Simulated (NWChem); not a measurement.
Molecule: C2H3AuClN; SMILES [Au]([Cl])<-[C-]#[N+]C

Computed with NWChem. The geometry was optimised at PBE0/def2-SVP. No frequency run checked for a minimum. def2 effective core potentials on Au; no spin-orbit coupling. Level r2SCAN/def2-SVP: energy and gradient on several grids; changes count from the extra-fine grid, which is no exact limit either.

```csv
grid,size of the energy change (μHa),largest change of a gradient component (μHa/bohr),"time, medium = 1 (rough)"
xcoarse,7000,8000,about 1
coarse,400,1000,about 1
medium,100,100,about 1
fine,50,100,about 1
xfine,< 10,< 30,2
```
